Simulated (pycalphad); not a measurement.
Phase fractions of Al-3.64Li-0.73Mg (at.%)

Computed with pycalphad from the COST 507 light-alloy database (1999), at 1 atm. The database dates from 1999; later assessments differ in places, in temperatures and in the compounds included. Phase fractions are per mole of atoms. Diffusion is slow at the low end, where real alloys seldom reach equilibrium.

| T (K) | LIQUID | FCC_A1 | ALLI |
|---|---|---|---|
| 950 | 1.000 | - | - |
| 900 | - | ___ | - |
| 525 | - | 0.993 | 0.007 |
| 475 | - | ___ | ___ |
| 425 | - | 0.950 | 0.050 |
| 375 | - | 0.938 | 0.062 |

**Question.** What belongs in the gaps?

**Answer.** 
- 900, FCC_A1: 1.000
- 475, FCC_A1: 0.969
- 475, ALLI: 0.031

Database names, with the compositions (at.%) that they take in these runs: ALLI: Al 52 Li 47. FCC_A1 is fcc.
